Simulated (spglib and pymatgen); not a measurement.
## BaNd(CoO₃)₂: a form to analyse

An unreduced description of a crystal follows.

```
CELL_PARAMETERS angstrom
      3.85620    -3.85620     0.00000
      3.85620     0.00000     0.00000
      0.00000     0.00000     7.92995
ATOMIC_POSITIONS crystal
  Ba 0.32024 0.77554 0.03998
  Co 0.82024 0.77554 0.78724
  Co 0.82024 0.77554 0.29272
  Nd 0.32024 0.77554 0.53998
  O  0.82024 0.27554 0.76186
  O  0.82024 0.27554 0.31810
  O  0.32024 0.27554 0.31810
  O  0.32024 0.27554 0.76186
  O  0.82024 0.77554 0.03998
  O  0.82024 0.77554 0.53998
```

Find the space group, the conventional cell and the occupied Wyckoff positions.

Tetragonal, point group 4/mmm, Pearson symbol tP10; the primitive cell holds 10 atoms. Sites, in one of the equivalent choices of origin:

Space group P4/mmm (No. 123); a = b = 3.8562 Å, c = 7.9299 Å, α = β = γ = 90.00°

```csv
atom,site,symmetry,x,y,z
Ba,1b,4/mmm,0.0000,0.0000,0.5000
Nd,1a,4/mmm,0.0000,0.0000,0.0000
Co,2h,4mm,0.5000,0.5000,0.2473
O,1c,4/mmm,0.5000,0.5000,0.0000
O,1d,4/mmm,0.5000,0.5000,0.5000
O,4i,2mm.,0.0000,0.5000,0.2219
```

Coordinates from mp-555635 of the Materials Project (computed, not measured). Worked out with spglib and pymatgen to 0.01 Å.
